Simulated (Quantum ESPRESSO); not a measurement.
# Voltage at the next charge: Co(0001), 4 layers, one monolayer of S on fcc sites against an electrode

**Set-up.** Quantum ESPRESSO 7.5, PBE, GBRV ultrasoft; ESM with bc3, a metal electrode 6.05 Å above the top atoms; cell area 5.456 Å²; ions fixed. V is the potential energy of an electron at the electrode over the slab's Fermi level, divided by e, so that it equals the work function at zero charge; positive charge removes electrons.

```tsv
charge (e a cell)	V (V)
0	4.151
0.0082	5.482
0.0164	6.822
```

To predict: What is V at a charge of 0.0327 e, and what capacitance do the rows imply?

**Fit.** The last two rows give dV/dq = (6.822 − 5.482)/(0.0164 − 0.0082) = 163.4 V/e, so C = 1602/(5.456 × 163.4) = 1.80 µF/cm², an effective gap of 8.854/1.80 = 4.93 Å. At constant C, V = 6.822 + 163.4 × 0.0163 = 9.49 V.

**Check.** V = 9.500 V; the estimate misses by −0.01 V, 0.5 % of the step. Over the three intervals C goes 1.81, 1.80 and 1.79 µF/cm².

Caveats: Vacuum fills the gap; a dielectric or electrolyte would change C. The slab is thin.

Measured cost of this study's runs, whether or not they are used above (Quantum ESPRESSO's pw.x, SCF, PBE, spin-polarised, Co4S, 5 atoms, k-mesh 12×12×1, cutoff 40 Ry): 4 runs, 95 s to 2.2 min each, on 4 MPI ranks of Arm Neoverse V1, shared host.

[Logs are printed without paths, hosts, clocks, repeated set-up lines and the standing remarks that a program may print on its own settings, such as how far it seeks lower states.]
